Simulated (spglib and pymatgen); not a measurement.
```cif
data_F24Fe4K4Rb8
_chemical_formula_sum 'K4 Rb8 Fe4 F24'
_space_group_name_H-M_alt 'Fm-3m'
_space_group_IT_number 225
_space_group_name_Hall '-F 4 2 3'
_cell_length_a 9.02992
_cell_length_b 9.02992
_cell_length_c 9.02992
_cell_angle_alpha 90.000
_cell_angle_beta 90.000
_cell_angle_gamma 90.000
loop_
_atom_site_label
_atom_site_type_symbol
_atom_site_symmetry_multiplicity
_atom_site_Wyckoff_symbol
_atom_site_fract_x
_atom_site_fract_y
_atom_site_fract_z
_atom_site_occupancy
K1 K 4 b 0.50000 0.50000 0.50000 1
Rb1 Rb 8 c 0.25000 0.25000 0.25000 1
Fe1 Fe 4 a 0.00000 0.00000 0.00000 1
F1 F 24 e 0.00000 0.00000 0.21750 1
```

Question: Which lines does a powder of this crystal give with Cu Kα radiation (λ = 1.54184 Å)?

Answer: Simulated powder pattern, Cu Kα, λ = 1.54184 Å (kinematic, ideal powder, no thermal factors, no anomalous dispersion; the 30 strongest lines at most, above 1 %, up to 2θ = 90°):

```csv
2θ (°),d (Å),I/Imax (%),hkl
17.01,5.213,7.3,(111)
19.66,4.515,1.2,(200)
27.95,3.193,100,(220)
34.40,2.607,22,(222)
39.94,2.257,46,(400)
44.89,2.019,2.0,(420)
49.45,1.843,36,(422)
52.67,1.738,2.7,(511)+(333)
57.76,1.596,26,(440)
61.63,1.505,1.5,(442)+(600)
65.36,1.428,20,(620)
68.99,1.361,5.6,(622)
72.53,1.303,7.7,(444)
75.13,1.264,1.1,(551)+(711)
79.42,1.207,21,(642)
86.16,1.129,3.6,(800)
89.50,1.095,1.4,(820)+(644)
```

Coordinates from mp-561067 of the Materials Project (computed, not measured). Analysis: spglib and pymatgen, 0.01 Å.
